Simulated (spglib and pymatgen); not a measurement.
Tm2InCu2 in P4/mbm

Space group P4/mbm (No. 127); a = 7.3577 Å, b = 7.3577 Å, c = 3.7071 Å, α = 90.00°, β = 90.00°, γ = 90.00°

```
atom  site  symmetry       x       y       z
----  ----  --------  ------  ------  ------
Tm      4h      m.2m  0.1709  0.3291  0.5000
In      2a     4/m..  0.0000  0.0000  0.0000
Cu      4g      m.2m  0.3791  0.1209  0.0000
```

Task: Do the factor-group analysis of the Γ-point phonons.

Result: Point group 4/mmm, 10 atoms in the primitive cell, 30 modes. Γ = 2A1g + 2A2g + 2B1g + 2B2g + 2Eg + A1u + 3A2u + 2B1u + 6Eu. Acoustic: A2u + Eu. IR active: 2A2u + 5Eu. Raman active: 2A1g + 2B1g + 2B2g + 2Eg. Silent: 2A2g + A1u + 2B1u. (Labels as in phonopy's character tables, standard setting.)

Coordinates from mp-1078916 of the Materials Project (computed, not measured). By spglib and pymatgen, symprec 0.01 Å.
